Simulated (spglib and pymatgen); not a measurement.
Space group Cmcm (No. 63); a = 8.833 Å, b = 10.050 Å, c = 8.854 Å, α = β = γ = 90.00°

```csv
atom,site,symmetry,x,y,z
Tm,4c,m2m,0.0000,0.1264,0.7500
Al,8f,m..,0.0000,0.6258,0.0489
Al,8e,2..,0.2275,0.0000,0.0000
Al,8f,m..,0.0000,0.1577,0.0968
Al,8g,..m,0.2744,0.1405,0.2500
Al,8g,..m,0.1513,0.3704,0.2500
Fe,8d,-1,0.2500,0.2500,0.0000
```

Describe the stacking of atomic layers parallel to (100) and the surface mesh of an ideal cut.

Surface mesh 8.854 Å × 10.050 Å, angle 90.0°, area 88.98 Å². The stacking repeats (up to a lateral shift) every 4.416 Å. Layers (atoms within 0.1 Å grouped), per mesh:

| layer | height (Å) | atoms | gap to next (Å) |
|---|---|---|---|
| 1 | 0.00 | Al8 Tm2 | 1.34 |
| 2 | 1.34 | Al2 | 0.66 |
| 3 | 2.00 | Al4 | 0.21 |
| 4 | 2.21 | Fe4 | 0.21 |
| 5 | 2.42 | Al4 | 0.66 |
| 6 | 3.08 | Al2 | 1.34 |

Coordinates from mp-1208007 of the Materials Project (computed, not measured). (spglib and pymatgen; tolerance 0.01 Å.)
